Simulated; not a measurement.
Computed results, one entry a study. Some values are withheld and marked by numbers in brackets.

## Optical spectrum of SrWO4 (I4_1/a) with electron-hole interaction

It takes space group I4_1/a (No. 88, tetragonal). The conventional cell has a = 5.440 Å, b = 5.440 Å, c = 11.940 Å, α = 90.00°, β = 90.00°, γ = 90.00°. Sr has 8 O at 2.58 to 2.62 Å nearest. Nearest to W lie 4 O at 1.80 Å. O has 1 W at 1.80 Å and 2 Sr at 2.58 to 2.62 Å nearest. Farther neighbours and most contacts between anions are not listed.

```
method                                                         : Bethe-Salpeter equation with static RPA screening on LDA, plane waves, PAW (and 1 further level or step)
program                                                        : unnamed code
settings of one run                                            : cutoff 420 eV, 4×4×4 k-mesh, default PAW, empty bands 287, screening cutoff 150 eV, screening godby needs, QP bands (v1, c1), BSE transition bands (v17, c8), BSE QP source scissors, BSE spin both, BSE broadening 0.15 eV, BSE e max 13 eV, BSE de 0.1 eV, BSE n excitons 12, BSE scissors 2.259 eV
cost                                                           : 2 runs, 3.3 min in all on 1 × NVIDIA H100 80GB HBM3 (shared by 6 runs) with 3 threads of AMD EPYC 7R13 (Zen 3), shared host (the runs of this entry)
notes                                                          : The cell and positions are those that the Materials Project relaxed with its own functionals (PBE, PBE+U or r2SCAN), kept fixed. Limits: no spin-orbit coupling. Averaged over the axes and within the window, the tallest peak of ε₂ lies at 7.5 eV without the electron-hole interaction and at 11.3 eV with it (not always the same feature), and its height goes from 6.1 to 4.2; the share of the area under ε₂ that lies below the direct gap goes from 2 % (broadening alone) to 10 %. One cell of this mesh carries a screened Coulomb term of about 0.52 eV (Madelung constant of a cube times e² over ε∞ and the supercell’s size, a rough estimate for this lattice), and the binding is 3.1 times that, so the term does not set it; [rest of the remark cut]
direct gap of the transition levels                            : 6.594 eV
lowest singlet exciton                                         : 4.978 eV
binding of the lowest state below the direct gap               : [1]
first strong exciton (over a fiftieth of the strongest listed) : 5.191 eV
lowest triplet exciton                                         : 4.760 eV
BSE settings                                                   : 4×4×4 mesh, bands v17 to c8, scissors 2.259 eV, screening to 150 eV, broadening 0.15 eV
known limits                                                   : not at the basis limit; no spin-orbit coupling
```

**Question.** What are the withheld values?

[1] binding of the lowest state below the direct gap (SrWO4): 1.617 eV. The lowest singlet lies at 4.978 eV, 1.617 eV below the direct gap of 6.594 eV; it is dark (under 2 % of the strongest listed), and the first strong state is at 5.191 eV.

[Paths, hosts, dates, memory and timing lines, banners, echoed tables and standing remarks are left out of the program output.]

[Logs are printed without paths, hosts, clocks, repeated set-up lines and the standing remarks that a program may print on its own settings, such as how far it seeks lower states.]

[Runs of the session that timed out or met a known fault of the program may be left out.]

[Cells called generated may have been cut or substituted from an entry of the Crystallography Open Database or the Materials Project.]

[Hosts, paths, dates, database ids (printed as entryN), source tags and the programs' standing remarks are cut or masked in the printed files.]
